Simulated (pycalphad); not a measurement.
# Freezing of Zn-Sn alloys with rising Sn

All values are pycalphad results on the COST 507 light-alloy database (1999) (1 atm), not direct measurements. The database dates from 1999; later assessments differ in places, in temperatures and in the compounds included. Phase fractions are per mole of atoms.

Scheil-Gulliver runs (no diffusion in the solid, steps of 2 K) beside full equilibrium.

```json
[
 {"alloy": "Zn-38.32Sn (at.%)", "liquidus (K)": "629", "Scheil, half solid (K)": "523", "Scheil, 80 % solid (K)": "at the invariant end", "Scheil, invariant end (K)": "472", "liquid left at that end": "0.44", "equilibrium solidus (K)": "472"},
 {"alloy": "Zn-51.1Sn (at.%)", "liquidus (K)": "(withheld)", "Scheil, half solid (K)": "at the invariant end", "Scheil, 80 % solid (K)": "at the invariant end", "Scheil, invariant end (K)": "472", "liquid left at that end": "(withheld)", "equilibrium solidus (K)": "472"},
 {"alloy": "Zn-76.65Sn (at.%)", "liquidus (K)": "522", "Scheil, half solid (K)": "at the invariant end", "Scheil, 80 % solid (K)": "at the invariant end", "Scheil, invariant end (K)": "472", "liquid left at that end": "0.89", "equilibrium solidus (K)": "472"}
]
```

What belongs in the gaps?


- Zn-51.1Sn (at.%), liquidus (K): 605
- Zn-51.1Sn (at.%), liquid left at that end: 0.59
